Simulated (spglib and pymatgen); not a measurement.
Space group P6mm (No. 183); a = 5.2451 Å, b = 5.2451 Å, c = 3.6840 Å, α = 90.00°, β = 90.00°, γ = 120.00°

```
atom  site  symmetry       x       y       z
----  ----  --------  ------  ------  ------
Er      1a       6mm  0.0000  0.0000  0.8888
Co      3c       2mm  0.5000  0.5000  0.4595
Ge      2b       3m.  0.3333  0.6667  0.9631
```

The cell is strained by +3 % along [111]; perpendicular directions and fractional coordinates are kept.

Task: Give the symmetry of the changed crystal and its independent sites.

Result: Monoclinic, point group m (order 2, from 12), Pearson symbol mS12. (No energy is implied.) Sites in one of the equivalent settings:

Space group Cm (No. 8); a = 5.351 Å, b = 9.085 Å, c = 3.721 Å, α = γ = 90.00°, β = 91.59°

```
atom  site  symmetry       x       y       z
----  ----  --------  ------  ------  ------
Er      2a         m  0.0000  0.0000  0.1112
Co      2a         m  0.0000  0.5000  0.5405
Co      4b         1  0.2500  0.2500  0.5405
Ge      4b         1  0.0000  0.3333  0.0369
```

Structure: Materials Project mp-1225582, relaxed with DFT. Worked out with spglib and pymatgen to 0.01 Å.
